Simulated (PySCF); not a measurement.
Gas-phase reaction: SnBr4 + 2 Cl2 = SnCl4 + 2 Br2

Energies from PySCF, thermal terms from the rigid-rotor harmonic-oscillator model, ideal gas at 1 bar. † marks an energy on the PBE0/def2-TZVP geometry and frequencies. MP2 freezes the core. All species are closed-shell singlets. Sn: scalar-relativistic def2 core potential, no spin-orbit coupling. Br: all electrons, no relativistic terms. MP2 isn't extrapolated to the basis-set limit.

PBE0/def2-SVP† gives ΔH°(298 K) = -125 kJ.

Task: What do ωB97X-V/def2-TZVP†, HF/def2-TZVP†, MP2/def2-SVP† give?

Result: ωB97X-V/def2-TZVP†: -105 kJ; HF/def2-TZVP†: -116 kJ; MP2/def2-SVP†: -114 kJ. For scale, ΔH°(298 K) is -125 kJ at this level, -102 kJ at ωB97M-V/def2-TZVP†, and runs from -125 to -48 kJ over the 17 levels computed.
